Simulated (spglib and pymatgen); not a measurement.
```
CELL_PARAMETERS angstrom
     -3.34646     6.21192     7.56120
      3.34646    -6.21192     7.56120
      3.34646     6.21192    -7.56120
ATOMIC_POSITIONS crystal
  Cs 0.61982 0.23243 0.85225
  Cs 0.38018 0.76757 0.14775
  Cs 0.88018 0.73243 0.61261
  Cs 0.11982 0.26757 0.38739
  Hg 0.75000 0.75000 0.00000
  Hg 0.25000 0.25000 0.00000
  Hg 0.08335 0.75000 0.33335
  Hg 0.91665 0.25000 0.66665
  Hg 0.41665 0.75000 0.66665
  Hg 0.58335 0.25000 0.33335
  Se 0.99075 0.63841 0.91350
  Se 0.00925 0.36159 0.08650
  Se 0.72491 0.07725 0.08650
  Se 0.27509 0.92275 0.91350
  Se 0.50925 0.42275 0.64766
  Se 0.49075 0.57725 0.35234
  Se 0.77509 0.86159 0.35234
  Se 0.22491 0.13841 0.64766
```

Q: Compute the reciprocal basis b1, b2, b3 (a_i·b_j = 2π δ_ij).

A: rows in 1/Å:
```
0.0000  0.5057  0.4155
0.9388  0.0000  0.4155
0.9388  0.5057  0.0000
```

Zone volume 0.3945 Å⁻³.

Q: How many irreducible k-points remain of a Γ-centred 8×8×8 mesh, with time reversal?

A: 95 of 512.

Q: Give a standard band path and its points in this reciprocal basis.

A: This is not unique; one that fits is the path of Hinuma et al. (seekpath, lattice type oI1): Γ–X, X–F_2, Σ_0–Γ, Γ–Y_0, U_0–X, Γ–R, R–W, W–S, S–Γ, Γ–T, T–W.

```tsv
point	k1	k2	k3
Γ	0.0000	0.0000	0.0000
X	0.5000	0.5000	-0.5000
F_2	0.2990	0.7010	-0.2990
Σ_0	-0.2990	0.2990	0.2990
Y_0	0.4187	-0.4187	0.4187
U_0	0.5813	0.4187	-0.4187
R	0.0000	0.5000	0.0000
W	0.2500	0.2500	0.2500
S	0.5000	0.0000	0.0000
T	0.0000	0.0000	0.5000
```

Structure: Materials Project mp-1106156, relaxed with DFT. Worked out with spglib and pymatgen to 0.01 Å.
